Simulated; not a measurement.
A self-consistent single point of MgH2 (Cmm2, 6 atoms in the cell) with the unnamed code.

Method: PBE (plane waves, PAW; the unnamed code).

```
MgH2
1.0
    4.53356     0.00000     0.00000
    0.00000     4.53356     0.00000
    0.00000     0.00000     3.02906
Mg H
2 4
Direct
  0.00000   0.00000   0.01651
  0.50000   0.50000   0.50000
  0.30400   0.30400   0.00000
  0.80400   0.19600   0.50000
  0.19600   0.80400   0.50000
  0.69600   0.69600   0.00000
```

Reference input (self-consistent single point, DFT, PBE, plane waves, default PAW files): basis.ecutwfc = 420 eV; kpoints.mp_grid.grid = 6 6 8; hamiltonian.xc = pbe; hamiltonian.pseudopotentials = {kind: paw} (the program's default PAW files); scf.occupations.method = fermi_dirac; scf.occupations.width = 0.01 eV. This run's input differs from it in these lines:

Input for the unnamed code:
```diff
@@ -16,3 +16,3 @@
 kpoints:
-  mp_grid: { grid: [6, 6, 8] }
+  mp_grid: { grid: [8, 8, 11], shift: [0.5, 0.5, 0.5] }
 hamiltonian:
```

Output (repeated stretches shortened):

```
SCF iter   1: F=—  HF=-3912.178637 eV  |F-HF|=—  |Δ(HF+E_count)|=         —  Δρ=4.65e-4  dr2=6.34e-5  ethr=1.77e-3  ⟨swp⟩=6.0  Hψ=10867  notcnv=0  defer=1
all-band conjugate gradients solve this SCF's bands
preconditioner: auto → none
SCF iter   2: F=—  HF=-3912.178057 eV  |F-HF|=—  |Δ(HF+E_count)|=   5.80e-4  Δρ=2.42e-4  dr2=1.27e-5  ethr=2.64e-7  ⟨swp⟩=2.6  Hψ=5221  notcnv=0  defer=194
   [... lines left out ...]
SCF iter   4: F=—  HF=-3912.178115 eV  |F-HF|=—  |Δ(HF+E_count)|=   1.96e-5  Δρ=2.01e-5  dr2=9.04e-8  ethr=9.95e-9  ⟨swp⟩=2.0  Hψ=3406  notcnv=0  defer=194
iter 5 did not close the SCF: its close was put off for the readings that it lacked (scf_convergence_deferred on its scf_iter line)
SCF iter   5: F=-3912.178115 eV  HF=-3912.178115 eV  |F-HF|=1.84e-10  |Δ(HF+E_count)|=   1.40e-7  Δρ=1.72e-6  dr2=8.60e-10  ethr=3.76e-10  ⟨swp⟩=2.0  Hψ=3406  notcnv=0  defer=194
SCF iter   6: F=-3912.178115 eV  HF=-3912.178115 eV  |F-HF|=4.41e-11  |Δ(HF+E_count)|=  6.76e-10  Δρ=3.99e-7  dr2=3.59e-11  ethr=3.58e-12  ⟨swp⟩=3.8  Hψ=7731  notcnv=0
SCF 1 converged in 6 iterations: F = -3912.178115 eV  dr2 = 3.59e-11
Free energy (F): -3912.178115 eV
Internal energy: -3912.178115 eV  (E = F + TS)
E sigma→0 (E₀):  -3912.178115 eV
Fermi energy:    3.577554 eV
--- Forces (eV/Å), atoms counted from 1 ---
  atom   1  Mg    -0.00000000     0.00000000    -0.23709176
  atom   2  Mg     0.00000000    -0.00000000     0.00298107
  atom   3  H      0.01324472     0.01324472     0.00862341
  atom   4  H      0.00600805    -0.00600805     0.10843198
  atom   5  H     -0.00600805     0.00600805     0.10843198
  atom   6  H     -0.01324472    -0.01324472     0.00862341
--- Stress (GPa, compression-positive) ---
       -0.495405      -0.037651      -0.000000
       -0.037651      -0.495405      -0.000000
       -0.000000       0.000000      -0.854442
  P = ⅓ Tr σ = -0.6151 GPa (-6.151 kbar)
  The stress holds the Pulay correction. Without it, at fixed plane waves, as pw.x and ABINIT print it: P = -0.7362 GPa
```

The run converged in 6 iterations. Against the reference run the free energy is nearly the same (within 1 meV/atom), the pressure stays at -0.62 GPa, the largest force stays at 0.237 eV/Å and the gap on the mesh goes from 3.771 to 3.741 eV.

The starting cell has typed, rounded lattice constants, without a prior relaxation at this level. Its lattice was rescaled by up to half a per cent. One atom was moved a little off its site on purpose. The unnamed code's pressure includes its estimate of the finite-basis (Pulay) stress. The shifted mesh does not hold Γ, so a gap read on it misses any band edge there.
